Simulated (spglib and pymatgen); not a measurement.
Space group Pnma (No. 62); a = 8.177 Å, b = 16.405 Å, c = 4.159 Å, α = β = γ = 90.00°

```tsv
atom	site	symmetry	x	y	z
La	8d	1	0.1298	0.1117	0.2178
S	8d	1	0.1254	0.5672	0.2385
S	4c	.m.	0.3937	0.2500	0.1408
S	4c	.m.	0.0986	0.2500	0.6609
```

Question: List all atoms of the conventional cell.

Answer: 24 atoms, in fractional coordinates:

```json
[
 {"atom": "La", "x": "0.1298", "y": "0.1117", "z": "0.2178"},
 {"atom": "La", "x": "0.1298", "y": "0.3883", "z": "0.2178"},
 {"atom": "La", "x": "0.3702", "y": "0.6117", "z": "0.7178"},
 {"atom": "La", "x": "0.3702", "y": "0.8883", "z": "0.7178"},
 {"atom": "La", "x": "0.6298", "y": "0.1117", "z": "0.2822"},
 {"atom": "La", "x": "0.6298", "y": "0.3883", "z": "0.2822"},
 {"atom": "La", "x": "0.8702", "y": "0.6117", "z": "0.7822"},
 {"atom": "La", "x": "0.8702", "y": "0.8883", "z": "0.7822"},
 {"atom": "S", "x": "0.1254", "y": "0.5672", "z": "0.2385"},
 {"atom": "S", "x": "0.1254", "y": "0.9328", "z": "0.2385"},
 {"atom": "S", "x": "0.3746", "y": "0.0672", "z": "0.7385"},
 {"atom": "S", "x": "0.3746", "y": "0.4328", "z": "0.7385"},
 {"atom": "S", "x": "0.6254", "y": "0.5672", "z": "0.2615"},
 {"atom": "S", "x": "0.6254", "y": "0.9328", "z": "0.2615"},
 {"atom": "S", "x": "0.8746", "y": "0.0672", "z": "0.7615"},
 {"atom": "S", "x": "0.8746", "y": "0.4328", "z": "0.7615"},
 {"atom": "S", "x": "0.1063", "y": "0.7500", "z": "0.6408"},
 {"atom": "S", "x": "0.3937", "y": "0.2500", "z": "0.1408"},
 {"atom": "S", "x": "0.6063", "y": "0.7500", "z": "0.8592"},
 {"atom": "S", "x": "0.8937", "y": "0.2500", "z": "0.3592"},
 {"atom": "S", "x": "0.0986", "y": "0.2500", "z": "0.6609"},
 {"atom": "S", "x": "0.4014", "y": "0.7500", "z": "0.1609"},
 {"atom": "S", "x": "0.5986", "y": "0.2500", "z": "0.8391"},
 {"atom": "S", "x": "0.9014", "y": "0.7500", "z": "0.3391"}
]
```

Coordinates from mp-1508 of the Materials Project (computed, not measured). Worked out with spglib and pymatgen to 0.01 Å.
